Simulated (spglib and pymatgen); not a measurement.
Here is the system:

```xyz
4
Lattice="-2.4899 2.4899 5.2548 2.4899 -2.4899 5.2548 2.4899 2.4899 -5.2548" Properties=species:S:1:pos:R:3 pbc="T T T"
La     0.0000     2.4899     2.6274
La     2.4899     0.0000     2.6274
La     0.0000     0.0000     5.2548
Tl     0.0000     0.0000     0.0000
```

**Question.** Find the space group, the conventional cell and the occupied Wyckoff positions.

**Answer.** Tetragonal, point group 4/mmm, Pearson symbol tI8; the primitive cell holds 4 atoms. Sites, in one of the equivalent choices of origin:

Space group I4/mmm (No. 139); a = 4.9799 Å, b = 4.9799 Å, c = 10.5096 Å, α = 90.00°, β = 90.00°, γ = 90.00°

```csv
atom,site,symmetry,x,y,z
La,4d,-4m2,0.0000,0.5000,0.2500
La,2b,4/mmm,0.0000,0.0000,0.5000
Tl,2a,4/mmm,0.0000,0.0000,0.0000
```

Structure: Materials Project mp-1185103, relaxed with DFT. Analysis: spglib and pymatgen, 0.01 Å.
